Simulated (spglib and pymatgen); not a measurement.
Space group C2/c (No. 15); a = 7.338 Å, b = 11.748 Å, c = 5.177 Å, α = γ = 90.00°, β = 134.88°

```tsv
atom	site	symmetry	x	y	z
V	4e	2	0.0000	0.1273	0.7500
Bi	4e	2	0.0000	0.3731	0.2500
O	8f	1	0.2486	0.0477	0.1377
O	8f	1	0.1440	0.2056	0.6406
```

Task: What layers does a cut along (010) meet, and what is the surface unit cell?

Result: Surface mesh 5.177 Å × 5.200 Å, angle 90.0°, area 26.92 Å². The stacking repeats (up to a lateral shift) every 5.874 Å. Layers (atoms within 0.1 Å grouped), per mesh:

| layer | height (Å) | atoms | formal charge | gap to next (Å) |
|---|---|---|---|---|
| 1 | 0.00 | O2 | -4 | 0.93 |
| 2 | 0.93 | Bi V | +8 | 0.92 |
| 3 | 1.85 | O2 | -4 | 1.04 |
| 4 | 2.90 | O2 | -4 | 0.92 |
| 5 | 3.82 | V Bi | +8 | 0.93 |
| 6 | 4.75 | O2 | -4 | 1.12 |

With formal charges V +5, Bi +3, O -2: the layers are charged, but a repeat unit that starts at layer 1 has no dipole, Tasker type II (non-polar for that cut).

Coordinates from mp-23506 of the Materials Project (computed, not measured). (spglib and pymatgen; tolerance 0.01 Å.)
